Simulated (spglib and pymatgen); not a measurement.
A powder of Rb3Na(WO4)2 is trigonal.

Simulated powder pattern, Mo Kα, λ = 0.71073 Å (kinematic, ideal powder, no thermal factors, no anomalous dispersion; the 18 strongest lines at most, above 1 %, up to 2θ = 45°):

```tsv
2θ (°)	I/Imax (%)
7.40	23
8.98	52
10.16	19
12.58	67
12.84	100
16.40	18
16.99	21
18.01	40
20.32	13
21.74	11
22.18	30
22.33	23
24.99	14
25.32	12
25.84	21
28.49	11
28.84	15
34.41	13
```

**Question.** What lattice and cell parameters give these lines?

**Answer.** Centring P, a = b = 6.3581 Å, c = 8.0229 Å, α = β = 90.00°, γ = 120.00°. Lines: 7.40° (1 0 -1 0), 8.98° (1 0 -1 1)+(0 1 -1 1), 10.16° (0002), 12.58° (1 0 -1 2)+(0 1 -1 2), 12.84° (1 1 -2 0), 16.40° (1 1 -2 2), 16.99° (0 1 -1 3)+(1 0 -1 3), 18.01° (0 2 -2 2)+(2 0 -2 2), 20.32° (2 1 -3 1)+(1 2 -3 1), 21.74° (1 0 -1 4)+(0 1 -1 4), 22.18° (2 1 -3 2)+(1 2 -3 2), 22.33° (3 0 -3 0), 24.99° (1 2 -3 3)+(2 1 -3 3), 25.32° (0 2 -2 4)+(2 0 -2 4), 25.84° (2 2 -4 0), 28.49° (2 1 -3 4)+(1 2 -3 4), 28.84° (1 3 -4 2)+(3 1 -4 2), 34.41° (4 1 -5 0). The structure behind the pattern has space group P-3m1 (No. 164); the lines alone need not fix it.

Structure: Materials Project mp-1104817, relaxed with DFT. Analysis: spglib and pymatgen, 0.01 Å.
